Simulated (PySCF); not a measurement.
Gas-phase reaction: 3 SnF₂ + 3 H₂ = SnF₄ + 2 SnH₃F

Energies from PySCF (xtb for GFN2), thermal terms from the rigid-rotor harmonic-oscillator model, ideal gas at 1 bar. † marks an energy on the PBE0/def2-TZVP geometry and frequencies; other levels use their own. CCSD(T) freezes the core. All species are closed-shell singlets. Sn: scalar-relativistic def2 core potential, no spin-orbit coupling. SnH₃F: computed as isolated molecules; such fragments, hydroxides, amides, oligomers or adducts are transient or little studied in the gas. CCSD(T) isn't extrapolated to the basis-set limit.

PBE/def2-TZVP† gives ΔH°(298 K) = 237 kJ.

### Question
What do GFN2-xTB, ωB97M-V/def2-TZVP†, CCSD(T)/def2-TZVPP† give?

### Answer
GFN2-xTB: 655 kJ; ωB97M-V/def2-TZVP†: 176 kJ; CCSD(T)/def2-TZVPP†: 149 kJ. For scale, ΔH°(298 K) is 237 kJ at this level, 176 kJ at ωB97M-V/def2-TZVP†, and runs from 107 to 655 kJ over the 18 levels computed.
